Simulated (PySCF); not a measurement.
Gas-phase reaction: 2 BH₂Cl → 2 B + 4 H + Cl₂

Energies from PySCF, thermal terms from the rigid-rotor harmonic-oscillator model, ideal gas at 1 bar. † marks an energy on the PBE0/def2-TZVP geometry and frequencies; other levels use their own. MP2 and CCSD(T) freeze the core. 6-31G* has spherical d functions here. Open shells (unrestricted): B (multiplicity 2), H (multiplicity 2); the rest are closed-shell singlets. Spin-orbit splitting is ignored; it lowers the true energy and changes the entropy of B. B3LYP is the form with VWN-RPA correlation. BH₂Cl: computed as isolated molecules; such fragments, hydroxides, amides, oligomers or adducts are transient or little studied in the gas. MP2 isn't extrapolated to the basis-set limit. CCSD(T) isn't extrapolated to the basis-set limit.

B3LYP/6-31G* gives ΔH°(298 K) = 2226 kJ.

**Question.** What do PBE0/def2-SVP†, MP2/def2-SVP†, CCSD(T)/def2-TZVPP† give?

**Answer.** PBE0/def2-SVP†: 2218 kJ; MP2/def2-SVP†: 2169 kJ; CCSD(T)/def2-TZVPP†: 2143 kJ. For scale, ΔH°(298 K) is 2226 kJ at this level, 2189 kJ at ωB97M-V/def2-TZVP†, and runs from 1843 to 2800 kJ over the 20 levels computed († marks an energy on the PBE0/def2-TZVP geometry).
